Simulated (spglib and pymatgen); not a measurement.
## Sr₂Bi₂O₅ in P2₁/m

Space group P2₁/m (No. 11); a = 7.406 Å, b = 6.208 Å, c = 7.677 Å, α = 90.00°, β = 104.59°, γ = 90.00°

```tsv
atom	site	symmetry	x	y	z
Sr	2e	m	0.3951	0.7500	0.3507
Sr	2e	m	0.6313	0.2500	0.1576
Bi	2e	m	0.1130	0.2500	0.5363
Bi	2e	m	0.1292	0.2500	0.0240
O	2e	m	0.0103	0.2500	0.2504
O	4f	1	0.3118	0.0095	0.5717
O	4f	1	0.3262	0.0094	0.0905
```

Q: Decompose the zone-centre vibrations into irreducible representations and say which are IR or Raman active.

A: Point group 2/m, 18 atoms in the primitive cell, 54 modes. Γ = 16Ag + 11Bg + 11Au + 16Bu. Acoustic: Au + 2Bu. IR active: 10Au + 14Bu. Raman active: 16Ag + 11Bg. Silent: none. (Labels as in phonopy's character tables, standard setting.)

The structure is the DFT-relaxed one (GGA, GGA+U or r2SCAN) of Materials Project entry mp-760510. By spglib and pymatgen, symprec 0.01 Å.
